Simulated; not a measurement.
# Ru in Im-3m

Space group Im-3m (No. 229); a = b = c = 3.031 Å, α = β = γ = 90.00°

```csv
atom,site,symmetry,x,y,z
Ru,2a,m-3m,0.0000,0.0000,0.0000
```

Question: Expand the sites to the full conventional cell.

Answer: 2 atoms, in fractional coordinates:

```json
[
 {"atom": "Ru", "x": "0.0000", "y": "0.0000", "z": "0.0000"},
 {"atom": "Ru", "x": "0.5000", "y": "0.5000", "z": "0.5000"}
]
```

Relaxed structure: r2SCAN, not spin-polarised, no dispersion term. This is a model phase: the elements were set into a structure type, and it need not exist. Analysis: spglib and pymatgen, 0.01 Å.
